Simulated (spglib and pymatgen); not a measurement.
Space group Cmm2 (No. 35); a = 8.205 Å, b = 8.363 Å, c = 5.839 Å, α = β = γ = 90.00°

| atom | site | symmetry | x | y | z |
|---|---|---|---|---|---|
| Nb | 2a | mm2 | 0.0000 | 0.0000 | 0.0032 |
| Cu | 4c | ..2 | 0.2500 | 0.2500 | 0.0131 |
| Cu | 2a | mm2 | 0.0000 | 0.0000 | 0.4947 |
| Te | 4d | .m. | 0.2656 | 0.0000 | 0.7403 |
| Se | 4e | m.. | 0.0000 | 0.2413 | 0.2476 |

Task: List the spots of the zero-order Laue zone for the beam along [101].

Result: one of each Friedel pair, out to 0.73 1/Å (kinematic intensities, thin crystal, no double diffraction; above 0.5 % of the strongest):

```json
[
 {"hkl": "020", "g (1/Å)": "0.239", "d (Å)": "4.181", "I (%)": "8.3"},
 {"hkl": "1 1 -1", "g (1/Å)": "0.242", "d (Å)": "4.135", "I (%)": "1.8"},
 {"hkl": "1 -1 -1", "g (1/Å)": "0.242", "d (Å)": "4.135", "I (%)": "1.8"},
 {"hkl": "2 0 -2", "g (1/Å)": "0.420", "d (Å)": "2.379", "I (%)": "3.6"},
 {"hkl": "040", "g (1/Å)": "0.478", "d (Å)": "2.091", "I (%)": "100"},
 {"hkl": "2 2 -2", "g (1/Å)": "0.484", "d (Å)": "2.067", "I (%)": "97"},
 {"hkl": "2 -2 -2", "g (1/Å)": "0.484", "d (Å)": "2.067", "I (%)": "97"},
 {"hkl": "1 5 -1", "g (1/Å)": "0.634", "d (Å)": "1.578", "I (%)": "0.7"},
 {"hkl": "1 -5 -1", "g (1/Å)": "0.634", "d (Å)": "1.578", "I (%)": "0.7"},
 {"hkl": "2 4 -2", "g (1/Å)": "0.637", "d (Å)": "1.570", "I (%)": "1.6"},
 {"hkl": "2 -4 -2", "g (1/Å)": "0.637", "d (Å)": "1.570", "I (%)": "1.6"},
 {"hkl": "3 1 -3", "g (1/Å)": "0.642", "d (Å)": "1.558", "I (%)": "0.8"},
 {"hkl": "3 -1 -3", "g (1/Å)": "0.642", "d (Å)": "1.558", "I (%)": "0.8"},
 {"hkl": "060", "g (1/Å)": "0.717", "d (Å)": "1.394", "I (%)": "1.2"},
 {"hkl": "3 3 -3", "g (1/Å)": "0.726", "d (Å)": "1.378", "I (%)": "1.2"},
 {"hkl": "3 -3 -3", "g (1/Å)": "0.726", "d (Å)": "1.378", "I (%)": "1.2"}
]
```

Structure: Materials Project mp-1220411, relaxed with DFT. (spglib and pymatgen; tolerance 0.01 Å.)
